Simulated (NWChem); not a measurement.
Molecule: C2H7FSi; SMILES C([SiH2]F)C

```xyz
11

Si     0.5326    -0.7517     0.1643
F     -0.8994    -1.4637    -0.1606
C      0.4792     1.0184    -0.4309
C     -0.6155     1.8689     0.2101
H      0.7343    -0.8246     1.6417
H      1.5942    -1.5287    -0.5394
H      1.4781     1.4534    -0.2428
H      0.3668     0.9984    -1.5293
H     -1.6134     1.4460     0.0170
H     -0.4928     1.9310     1.3032
H     -0.6112     2.8985    -0.1799
```
Atoms are numbered in this order, from 1.

All runs: NWChem. Coordinates come from a PBE0/def2-SVP optimisation.

For level Hartree-Fock/def2-TZVP:

| Property | Result |
|---|---|
| highest occupied level (eV) | -11.88 |
| orbital gap (eV) | 15.30 |
| dipole (D) | 1.95 |

Task: Estimate the same quantities for level PBE/def2-TZVP.

Result: The highest occupied level (eV) is -7.28. The orbital gap (eV) comes out as 6.78 and the dipole (D) is 1.78.
